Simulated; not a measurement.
# Is the response still linear at 0.5 V/Å? Y2NO2 MXene under honeycomb BAs, AC

The dipole of a slab grows in proportion to a weak field along its normal. Does the weak-field slope carry to a strong field?

How it was computed: unnamed code, plane waves with PAW datasets (the program's set soft_2), PBE-D3(BJ); atoms held at their relaxed places, 18 Å of vacuum, dipole correction, cell area 10.35 Å², spin-polarised, 18×18 k-points, smearing 0.05 eV. Without field the slab has no gap over 0.05 eV.

| run | field (V/Å) | dipole (e·Å) |
| --- | --- | --- |
| run 1 | −0.10 | 0.02522 |
| run 2 | 0.00 | 0.08010 |
| run 3 | 0.10 | 0.13489 |
| run 4 | 0.50 | ? |

Q: Estimate the withheld value from the rows shown.

A least-squares line through the 3 rows shown has slope 0.548350 and intercept 0.080070; no row lies more than 0.00003 e·Å off it. A perfect conductor with that slope would be 180.95 × 0.54835 / 10.35 = 9.59 Å thick. At 0.50 it gives 0.548350 × 0.50 + 0.080070 = 0.35424 e·Å, beyond the rows fitted. Rounding and scatter of the rows alone allow about ±0.00015 e·Å there.

The run itself gives 0.35377 e·Å: a miss of −0.00047 e·Å. That is under 1 % of the induced dipole, so the response is still linear.

Caveats: Ions are held, so this is the electronic response. Of the series that stay linear within 1 %, this collection keeps about one in seven, and it keeps all that bend. With a small gap or none the response hangs on mesh and smearing, which were not varied here.

Wall times in the study that this comes from, which may hold more runs than are used here (PBE-D3(BJ), spin-polarised, Y2BAsNO2, 7 atoms, cutoff 420 eV), all on 4 threads of Intel Xeon Platinum 8488C (Sapphire Rapids), shared host:

| run | k-mesh | runs | wall time |
| --- | --- | --- | --- |
| cell relaxation | 12×12×1 | 1 | 4.1 min |
| SCF, bands and DOS | 18×18×1 | 2 | 62 to 64 s each |
| SCF and bands | 18×18×1 | 3 | 32 to 47 s each |
